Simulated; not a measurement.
Space group P-6m2 (No. 187); a = b = 3.591 Å, c = 3.292 Å, α = β = 90.00°, γ = 120.00°

| atom | site | symmetry | x | y | z |
|---|---|---|---|---|---|
| Mg | 1a | -6m2 | 0.0000 | 0.0000 | 0.0000 |
| S | 1f | -6m2 | 0.6667 | 0.3333 | 0.5000 |

The cell is strained by +2 % along [110]; perpendicular directions and fractional coordinates are kept.

### Question
Which space group has the crystal after this change?

### Answer
Orthorhombic, point group mm2 (order 4, from 12), Pearson symbol oS4. Sites in one of the equivalent settings:

Space group Amm2 (No. 38); a = 3.2917 Å, b = 3.6625 Å, c = 6.2193 Å, α = β = γ = 90.00°

| atom | site | symmetry | x | y | z |
|---|---|---|---|---|---|
| Mg | 2a | mm2 | 0.0000 | 0.0000 | 0.0000 |
| S | 2b | mm2 | 0.5000 | 0.5000 | 0.1667 |

The structure was relaxed: r2SCAN, not spin-polarised, no dispersion term. These elements were put into this structure type; it need not be a real phase. (spglib and pymatgen; tolerance 0.01 Å.)
